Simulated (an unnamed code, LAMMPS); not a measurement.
# Forces and charges in glassy 68GeO2-29SrO-3Gd2O3 (mol %) (105 atoms), part 2 of 2

Aim: energy, forces, charges and density of states of glassy 68GeO2-29SrO-3Gd2O3 (mol %) (105 atoms) at a fixed geometry.

unnamed code; Kohn-Sham DFT, LDA, PAW (set soft_2), plane waves.

The cell: 26 Ge, 11 Sr, 2 Gd and 66 O. The quench rate of 20 K/ps far exceeds what a furnace or splat quench reaches. The network of bonds at the start is that of the classical potential that made the cell. Without a Hubbard term or exact exchange, open shells on Gd are likely too delocalised. Only the Γ point is sampled, in a cell whose shortest periodic width is 12 Å.

So far. Step 3 (Plane-wave single point): Neighbours are counted within 2.27 Å (O-Ge), 3.08 Å (O-Sr), 3.07 Å (O-Gd).

**3. Plane-wave single point (continued)**

Löwdin charges by element and coordination (they lack the spilled electrons, 0.060 e an atom on average):

| element | coordination | atoms | mean charge (e) | spread | least | most |
| --- | --- | --- | --- | --- | --- | --- |
| Gd | all | 2 | 1.07 | 0.0744 | 0.997 | 1.15 |
| Ge | all | 26 | 1.51 | 0.0373 | 1.44 | 1.59 |
| Ge | 4 | 23 | 1.51 | 0.0384 | 1.44 | 1.59 |
| Ge | 5 | 3 | 1.48 | 0.0094 | 1.47 | 1.50 |
| O | all | 66 | -0.825 | 0.0904 | -1.02 | -0.730 |
| O | 2 | 25 | -0.764 | 0.0443 | -0.972 | -0.730 |
| O | 3 | 39 | -0.854 | 0.0869 | -1.02 | -0.761 |
| O | 4 | 2 | -1.01 | 0.0029 | -1.02 | -1.01 |
| Sr | all | 11 | 1.77 | 0.0204 | 1.73 | 1.80 |
| Sr | 4 | 3 | 1.78 | 0.0173 | 1.76 | 1.80 |
| Sr | 5 | 3 | 1.76 | 0.0254 | 1.73 | 1.79 |
| Sr | 6 | 4 | 1.77 | 0.0175 | 1.74 | 1.78 |
| Sr | 7 | 1 | 1.77 | 0 | 1.77 | 1.77 |

Magnetic moments by element and coordination:

| element | coordination | atoms | mean moment (μB) | spread | least | most |
| --- | --- | --- | --- | --- | --- | --- |
| Gd | all | 2 | 0.0256 | 6.75 | -6.73 | 6.78 |
| Ge | all | 26 | 0 | 0 | -1.0e-4 | 1.0e-4 |
| Ge | 4 | 23 | 0 | 1.0e-4 | -1.0e-4 | 1.0e-4 |
| Ge | 5 | 3 | 0 | 0 | 0 | 0 |
| O | all | 66 | 1.0e-4 | 0.001 | -0.0032 | 0.0051 |
| O | 2 | 25 | 0 | 2.0e-4 | -6.0e-4 | 5.0e-4 |
| O | 3 | 39 | 2.0e-4 | 0.0013 | -0.0032 | 0.0051 |
| O | 4 | 2 | 1.0e-4 | 3.0e-4 | -2.0e-4 | 3.0e-4 |
| Sr | all | 11 | -1.0e-4 | 1.0e-4 | -3.0e-4 | 1.0e-4 |
| Sr | 4 | 3 | -1.0e-4 | 1.0e-4 | -2.0e-4 | 0 |
| Sr | 5 | 3 | 0 | 0 | 0 | 0 |
| Sr | 6 | 4 | -1.0e-4 | 2.0e-4 | -3.0e-4 | 1.0e-4 |
| Sr | 7 | 1 | 0 | 0 | 0 | 0 |

Density of states as counts of states in windows of 1 eV (from the Fermi level), total and the larger projections:

| from (eV) | to (eV) | total up | total down | O p | Ge p | Gd f | Ge s |
| --- | --- | --- | --- | --- | --- | --- | --- |
| -10 | -9 | 6.1 | 6.1 | 7.2 | 1.0 | 0.0 | 2.7 |
| -9 | -8 | 6.8 | 6.7 | 8.5 | 1.6 | 0.0 | 2.1 |
| -8 | -7 | 8.9 | 8.9 | 12.5 | 3.5 | 0.0 | 1.0 |
| -7 | -6 | 13.8 | 13.8 | 20.0 | 5.4 | 0.1 | 0.5 |
| -6 | -5 | 19.9 | 19.8 | 30.4 | 5.0 | 0.3 | 0.5 |
| -5 | -4 | 32.1 | 27.0 | 44.0 | 4.0 | 6.5 | 0.3 |
| -4 | -3 | 42.5 | 47.7 | 76.5 | 2.4 | 6.6 | 0.2 |
| -3 | -2 | 48.4 | 48.2 | 91.2 | 1.3 | 0.7 | 0.1 |
| -2 | -1 | 16.3 | 16.5 | 31.4 | 0.3 | 0.1 | 0.0 |
| -1 | 0 | 2.0 | 2.1 | 3.9 | 0.1 | 0.0 | 0.0 |
| 0 | 1 | 1.0 | 7.6 | 0.3 | 0.1 | 6.4 | 0.6 |
| 1 | 2 | 8.4 | 1.8 | 0.7 | 0.4 | 7.1 | 0.8 |
| 2 | 3 | 8.7 | 8.6 | 2.5 | 1.6 | 0.1 | 3.7 |
| 3 | 4 | 15.8 | 15.7 | 3.4 | 3.5 | 0.0 | 4.2 |
| 4 | 5 | 24.7 | 24.3 | 4.4 | 6.5 | 0.0 | 4.0 |

The curve was stored every 0.100 eV, coarse against its broadening of 0.08 eV, so these counts are rough.

Between -26 and -10 eV lie 472 more states.

The stored curve holds about 865 of the 906 electrons; the rest, give or take the few that broadening carries across the Fermi level, lie in deeper levels below its range.

The levels nearest the highest filled one (over half full), pooled over k-points and spins:

| level less the highest filled one (eV) | occupation |
| --- | --- |
| -0.457 | 1 |
| -0.454 | 1 |
| -0.189 | 1 |
| -0.189 | 1 |
| -7.0e-4 | 1 |
| 0 | 1 |
| 1.21 | 0 |
| 1.22 | 0 |
| 1.32 | 0 |
| 1.33 | 0 |
| 1.40 | 0 |
| 1.40 | 0 |

Spin density in the bc plane at fractional x = 0.218, with atoms of Ge and Sr and Gd and O within 0.2 Å of it.

Values in units of 1e0 e/Å³, 13 rows by 16 columns, each cell a mean:
```
 0.0  0.0  0.0  0.0  0.0  0.0  0.0  0.0  0.0  0.0  0.0  0.0  0.0  0.0  0.0  0.0
 0.0  0.0  0.0  0.0  0.0  0.0  0.0  0.0  0.0  0.0  0.0  0.0  0.0  0.0  0.0  0.0
 0.0  0.0  0.0  0.0  0.0  0.0  0.0  0.0  0.0  0.0 -0.1 -0.1  0.0  0.0  0.0  0.0
 0.0  0.0  0.0  0.0  0.0  0.0  0.0  0.0  0.0  0.0 -2.5 -6.1 -0.3  0.0  0.0  0.0
 0.0  0.0  0.0  0.0  0.0  0.0  0.0  0.0  0.0  0.0 -0.5 -1.3 -0.1  0.0  0.0  0.0
 0.0  0.0  0.0  0.0  0.0  0.0  0.0  0.0  0.0  0.0  0.0  0.0  0.0  0.0  0.0  0.0
 0.0  0.0  0.0  0.0  0.0  0.0  0.0  0.0  0.0  0.0  0.0  0.0  0.0  0.0  0.0  0.0
 0.0  0.0  0.0  0.0  0.0  0.0  0.0  0.0  0.0  0.0  0.0  0.0  0.0  0.0  0.0  0.0
 0.0  0.0  0.0  0.0  0.0  0.0  0.0  0.0  0.0  0.0  0.0  0.0  0.0  0.0  0.0  0.0
 0.0  0.0  0.0  0.0  0.0  0.0  0.0  0.0  0.0  0.0  0.0  0.0  0.0  0.0  0.0  0.0
 0.0  0.0  0.0  0.0  0.0  0.0  0.0  0.0  0.0  0.0  0.0  0.0  0.0  0.0  0.0  0.0
 0.0  0.0  0.0  0.0  0.0  0.0  0.0  0.0  0.0  0.0  0.0  0.0  0.0  0.0  0.0  0.0
 0.0  0.0  0.0  0.0  0.0  0.0  0.0  0.0  0.0  0.0  0.0  0.0  0.0  0.0  0.0  0.0
```
Columns run along b (12.0 Å), rows up along c (12.0 Å). Atoms in or near the plane, at fractional coordinates: Ge at (0.79, 0.25), Sr at (0.39, 0.63), Gd at (0.69, 0.71), O at (0.94, 0.22), O at (0.60, 0.53), O at (0.87, 0.63), O at (0.29, 0.42).

Electrostatic potential energy in the bc plane at fractional x = 0.218, with atoms of Ge and Sr and Gd and O within 0.2 Å of it. With pseudopotentials it is smooth inside the atoms' cores, unlike the true potential.

Ten even steps from '0' (-37 eV) to '9' (11 eV), each cell a mean:
```
9998887558999999999999999999999999
9988889999999999999999999986899999
9998899999999999999999999831399999
9964699999999999999999999853699999
9831499999999999999998777889999999
9976899999988889999986311368999999
9999999999877667899873000048999999
9988899998741014788874000158645899
9888888988610001689987533577200599
9988888988730002789877888898513799
9999999998875457898301699999876678
9899999999998888998301699999864468
9899999997689999999867899999875578
9998899950038999999888899984248899
9877789972148999999988999971028999
8765678998888999999999999875479999
8766678999999999999999778533479999
9888889999999899999999886200157446
8999999999996469999999986200254002
9999999998887679999999998654688546
9999999988777899988888999988999999
9999999987667889988888999999999999
9999999878778899998888999999999999
9999996337888999999999999999989999
```
Columns run along b (12.0 Å; values clipped at the 3rd and 97th percentile), rows up along c (12.0 Å). Atoms in or near the plane, at fractional coordinates: Ge at (0.79, 0.25), Sr at (0.39, 0.63), Gd at (0.69, 0.71), O at (0.94, 0.22), O at (0.60, 0.53), O at (0.87, 0.63), O at (0.29, 0.42).

Mean Löwdin charges: Gd +1.07, Ge +1.51, O -0.82, Sr +1.77 e (they miss 0.70 % of the electrons, so they add up to more than the cell's charge). The cell holds a total moment of -1.2e-11 μB, from site moments of up to 6.8 μB that point both ways; no search proves this magnetic order the lowest. The largest share in the top eV of filled states is O p (97 % of the projected weight), and in the lowest eV of empty states Gd f (86 % of the projected weight).

**4. Distances and neighbours**

These statistics describe the geometry on which the runs were made.

Density 4.02 g/cm³, 16.62 Å³ an atom.

Pair distribution functions g(r), in bins of 0.2 Å:

| r (Å) | total | O-O | O-Ge | O-Sr | O-Gd | Ge-Ge | Ge-Sr |
| --- | --- | --- | --- | --- | --- | --- | --- |
| 1.60 | 0.72 | 0.00 | 2.31 | 0.00 | 0.00 | 0.00 | 0.00 |
| 1.80 | 3.69 | 0.00 | 11.86 | 0.00 | 0.00 | 0.00 | 0.00 |
| 2.00 | 0.06 | 0.00 | 0.21 | 0.00 | 0.00 | 0.00 | 0.00 |
| 2.20 | 0.13 | 0.00 | 0.00 | 0.00 | 5.28 | 0.00 | 0.00 |
| 2.40 | 0.32 | 0.00 | 0.00 | 1.57 | 4.59 | 0.00 | 0.00 |
| 2.60 | 0.94 | 1.20 | 0.00 | 3.55 | 0.00 | 0.00 | 0.00 |
| 2.80 | 2.12 | 4.51 | 0.10 | 2.33 | 0.00 | 0.00 | 0.00 |
| 3.00 | 0.75 | 1.57 | 0.18 | 0.42 | 0.00 | 0.22 | 0.00 |
| 3.20 | 0.61 | 0.74 | 0.12 | 0.66 | 0.00 | 2.15 | 0.91 |
| 3.40 | 0.86 | 0.63 | 0.35 | 0.75 | 0.00 | 4.63 | 1.90 |
| 3.60 | 0.96 | 0.99 | 0.93 | 0.59 | 0.39 | 0.48 | 2.42 |
| 3.80 | 1.14 | 0.65 | 1.51 | 0.79 | 0.75 | 0.14 | 3.19 |
| 4.00 | 1.06 | 0.60 | 1.59 | 0.84 | 0.97 | 0.91 | 2.30 |
| 4.20 | 0.99 | 0.65 | 1.50 | 0.81 | 0.60 | 1.27 | 1.11 |
| 4.40 | 1.17 | 0.84 | 1.79 | 1.04 | 1.36 | 0.74 | 0.62 |
| 4.60 | 1.11 | 0.99 | 1.39 | 1.26 | 0.74 | 0.98 | 0.79 |
| 4.80 | 0.93 | 0.91 | 0.90 | 1.07 | 2.07 | 0.80 | 0.52 |
| 5.00 | 1.03 | 1.17 | 0.67 | 1.71 | 2.33 | 0.82 | 0.49 |
| 5.20 | 1.12 | 1.38 | 0.80 | 1.27 | 0.97 | 1.14 | 0.45 |
| 5.40 | 1.10 | 1.45 | 0.80 | 0.96 | 0.71 | 1.32 | 0.82 |
| 5.60 | 0.92 | 1.05 | 0.79 | 0.91 | 0.82 | 0.99 | 0.78 |
| 5.80 | 0.94 | 0.91 | 0.99 | 0.83 | 0.63 | 0.92 | 1.23 |

Bonds by pair of elements; cutoffs follow the first minimum of g(r), held within bounds set by covalent radii, and pairs that aren't listed don't count as bonded:

| pair A-B | cutoff (Å) | bonds | mean length (Å) | spread (Å) | shortest (Å) | B about A | A about B |
| --- | --- | --- | --- | --- | --- | --- | --- |
| O-Ge | 2.27 | 107 | 1.74 | 0.053 | 1.66 | 1.62 | 4.12 |
| O-Sr | 3.08 | 58 | 2.66 | 0.156 | 2.38 | 0.879 | 5.27 |
| O-Gd | 3.07 | 10 | 2.31 | 0.089 | 2.17 | 0.152 | 5 |

How many atoms have how many bonded neighbours:

| element | mean | 2 | 3 | 4 | 5 | 6 | 7 |
| --- | --- | --- | --- | --- | --- | --- | --- |
| Gd | 5 | 0 | 0 | 0 | 2 | 0 | 0 |
| Ge | 4.12 | 0 | 0 | 23 | 3 | 0 | 0 |
| O | 2.65 | 25 | 39 | 2 | 0 | 0 | 0 |
| Sr | 5.27 | 0 | 0 | 3 | 3 | 4 | 1 |

Bond angles, per cent of each kind in bins of 5°:

| angle (°) | O-Ge-O | O-Sr-O | Ge-O-Sr | Ge-O-Ge | O-Gd-O |
| --- | --- | --- | --- | --- | --- |
| 50–55 | 0.0 | 0.8 | 0.0 | 0.0 | 0.0 |
| 55–60 | 0.0 | 4.7 | 0.0 | 0.0 | 0.0 |
| 60–65 | 0.0 | 4.7 | 0.0 | 0.0 | 0.0 |
| 65–70 | 0.0 | 3.9 | 0.0 | 0.0 | 0.0 |
| 70–75 | 0.0 | 4.7 | 0.0 | 0.0 | 0.0 |
| 75–80 | 0.0 | 9.3 | 0.0 | 0.0 | 0.0 |
| 80–85 | 0.6 | 3.1 | 0.0 | 0.0 | 20.0 |
| 85–90 | 4.8 | 8.5 | 5.3 | 0.0 | 15.0 |
| 90–95 | 3.0 | 6.2 | 9.2 | 0.0 | 10.0 |
| 95–100 | 6.6 | 3.9 | 11.8 | 0.0 | 15.0 |
| 100–105 | 16.7 | 6.2 | 7.9 | 0.0 | 10.0 |
| 105–110 | 30.4 | 3.9 | 14.5 | 0.0 | 5.0 |
| 110–115 | 17.9 | 7.0 | 11.8 | 0.0 | 0.0 |
| 115–120 | 12.5 | 3.9 | 4.0 | 0.0 | 0.0 |
| 120–125 | 4.2 | 4.7 | 6.6 | 2.4 | 5.0 |
| 125–130 | 0.0 | 0.8 | 6.6 | 4.9 | 0.0 |
| 130–135 | 0.0 | 4.7 | 7.9 | 7.3 | 0.0 |
| 135–140 | 0.0 | 3.9 | 5.3 | 4.9 | 0.0 |
| 140–145 | 0.6 | 3.9 | 2.6 | 14.6 | 0.0 |
| 145–150 | 0.0 | 3.1 | 4.0 | 14.6 | 10.0 |
| 150–155 | 0.0 | 2.3 | 2.6 | 17.1 | 0.0 |
| 155–160 | 1.8 | 3.9 | 0.0 | 17.1 | 0.0 |
| 160–165 | 0.6 | 0.8 | 0.0 | 12.2 | 5.0 |
| 165–170 | 0.0 | 0.0 | 0.0 | 2.4 | 0.0 |
| 170–175 | 0.0 | 1.6 | 0.0 | 2.4 | 0.0 |
| 175–180 | 0.6 | 0.0 | 0.0 | 0.0 | 5.0 |

Bond angles (no mean is given where the spread exceeds 20°):

| angle | count | mean (°) | spread (°) |
| --- | --- | --- | --- |
| O-Ge-O | 168 | 109 | 12.6 |
| O-Sr-O | 129 | - | - |
| Ge-O-Sr | 76 | 114 | 17.4 |
| Ge-O-Ge | 41 | 149 | 11.3 |
| O-Gd-O | 20 | - | - |

Oxygen atoms by the number of network formers (Si, P, Ge, B, Al, As, Ga) bound to them:

| network formers bound to O | O atoms | per cent |
| --- | --- | --- |
| 0 | 0 | 0 |
| 1 | 25 | 37.9 |
| 2 | 41 | 62.1 |

Network units: each former by its oxygen neighbours and how many of them bridge to another former:

| former | O neighbours | bridging O | atoms |
| --- | --- | --- | --- |
| Ge | 4 | 1 | 1 |
| Ge | 4 | 2 | 5 |
| Ge | 4 | 3 | 12 |
| Ge | 4 | 4 | 5 |
| Ge | 5 | 5 | 3 |

Bond length by coordination (bonds to H left out):

| element | coordination | atoms | mean bond length (Å) |
| --- | --- | --- | --- |
| Ge | 4 | 23 | 1.72 |
| Ge | 5 | 3 | 1.84 |
| O | 2 | 25 | 1.75 |
| O | 3 | 39 | 2.19 |
| O | 4 | 2 | 2.45 |
| Sr | 4 | 3 | 2.68 |
| Sr | 5 | 3 | 2.57 |
| Sr | 6 | 4 | 2.70 |
| Sr | 7 | 1 | 2.72 |

Rings of the network by King's shortest-path rule, up to 12 atoms, one path for each pair of neighbours; H, halogens, alkali and alkaline-earth atoms are left out, and the last column divides by all other atoms, bonded or not:

| ring size (atoms) | rings | per network atom |
| --- | --- | --- |
| 8 | 5 | 0.053 |
| 10 | 8 | 0.085 |
| 12 | 10 | 0.106 |

For some of the pairs, g(r) has its first main peak near 2.8 Å (O-O), 1.7 Å (O-Ge), 2.6 Å (O-Sr), 2.3 Å (O-Gd), 3.4 Å (Ge-Ge) and 3.8 Å (Ge-Sr). Counting bonds as in the table, all Gd atoms have 5, 88 % of Ge atoms have 4, 59 % of O atoms have 3 and 36 % of Sr atoms have 6 bonded neighbours. The O-Ge-O angle averages 109° with a spread of 13°. Counting bonds to Ge alone, not to Gd, 62 % of the oxygens join two of these atoms and 38 % one. The commonest Ge unit has 4 oxygens, 3 of them shared with other formers (12 of 26 atoms). Rings of 12 atoms are the most common (43 % of those counted); sizes run from 8 to 12, where the search stops.

The surroundings of Ge9, which has 5 bonded neighbours where the commonest count for Ge is 4, nearest first, numbered as they follow in the input and with coordinates relative to it.

| atom | x | y | z | distance (Å) | bonds | Löwdin charge (e) | moment (μB) | Fx | Fy | Fz (eV/Å) |
| --- | --- | --- | --- | --- | --- | --- | --- | --- | --- | --- |
| Ge9 | 0.00 | 0.00 | 0.00 | 0.00 | 5 | 1.48 | 0.00 | 1.43 | 1.01 | -0.20 |
| O73 | 0.51 | -0.53 | -1.59 | 1.75 | 3 | -0.78 | 0.00 | -0.42 | -1.38 | 1.07 |
| O59 | 1.13 | 1.30 | 0.47 | 1.79 | 3 | -0.76 | 0.00 | -1.25 | 0.62 | 1.51 |
| O102 | -1.47 | -0.87 | 0.58 | 1.80 | 3 | -0.76 | 0.00 | -0.11 | 0.52 | -1.59 |
| O83 | 1.03 | -1.35 | 0.84 | 1.90 | 3 | -0.80 | 0.00 | -0.60 | -0.42 | -0.98 |
| O85 | -1.22 | 1.38 | -0.81 | 2.01 | 3 | -0.83 | 0.00 | -0.68 | -1.58 | 0.82 |
| Ge14 | 2.62 | 1.88 | -0.19 | 3.23 | 4 | 1.50 | 0.00 | 1.01 | -1.03 | -1.99 |
| Sr33 | 0.05 | -3.21 | -0.98 | 3.35 | 5 | 1.79 | 0.00 | 0.58 | -0.53 | 0.15 |
| Ge12 | -2.23 | -1.63 | 1.94 | 3.37 | 4 | 1.54 | 0.00 | -0.32 | -0.92 | 2.48 |
| Ge15 | 1.13 | -0.30 | -3.18 | 3.39 | 4 | 1.56 | 0.00 | -0.75 | 1.16 | -1.06 |
| O48 | 3.28 | 0.72 | -1.24 | 3.58 | 3 | -0.98 | 0.00 | 0.90 | -1.30 | -1.04 |
| Ge13 | 2.13 | -2.21 | 1.87 | 3.59 | 4 | 1.53 | 0.00 | 0.33 | -0.22 | 0.82 |
| Ge18 | -1.41 | 2.98 | -1.46 | 3.61 | 4 | 1.46 | 0.00 | 0.74 | 0.21 | 0.00 |

The column of bonds counts only the pairs O-Ge within 2.27 Å, O-Sr within 3.08 Å, O-Gd within 3.07 Å; other neighbours, such as metal atoms beside each other in a compound, aren't counted, and periodic images can show an atom twice.

**5. Summary of results**

| Property | Result |
| --- | --- |
| free energy per atom | -1927.9074 eV/atom |
| pressure | -2.777 GPa |
| r.m.s. force component | 0.9193 eV/Å |
| gap (highest filled to lowest empty level) | 1.208 eV |
| wall time of the 1 DFT run | 91 s |

The highest filled and lowest empty levels differ by 1.21 eV (at Γ alone); a local or semilocal functional tends to put such gaps too low. In a disordered cell it changes from sample to sample, and tail or defect levels can set it. The cell holds a total moment of -1.2e-11 μB, from site moments of up to 6.8 μB that point both ways; no search proves this magnetic order the lowest. Counting bonds as in the table, all Gd atoms have 5, 88 % of Ge atoms have 4, 59 % of O atoms have 3 and 36 % of Sr atoms have 6 bonded neighbours.

What to keep in mind: The geometry was minimised with a classical potential after classical dynamics and isn't relaxed at this level: its force components are 0.92 eV/Å r.m.s. The run was spin polarised, started with 1 moments up and 1 down in a pattern of our own, ending at 0.0 μB in the cell; that starting order needn't be the real material's, and it bears on forces, charges and levels. The pressure of -2.8 GPa belongs to a cell and atoms that aren't relaxed at this level.

Measured cost of this study's runs, whether or not they are used above (Sr11Gd2Ge26O66, 105 atoms), on shared hosts:

| program | run | level | k-mesh | cutoff | hardware | wall time |
| --- | --- | --- | --- | --- | --- | --- |
| unnamed code | SCF and DOS | LDA, spin-polarised | 1×1×1 | 420 eV | 8 threads of Arm Neoverse V2 | 91 s |

[Logs are printed without paths, hosts, clocks, repeated set-up lines and the standing remarks that a program may print on its own settings, such as how far it seeks lower states.]

[Hosts, paths, dates, database ids (printed as entryN), source tags and the programs' standing remarks are cut or masked in the printed files.]
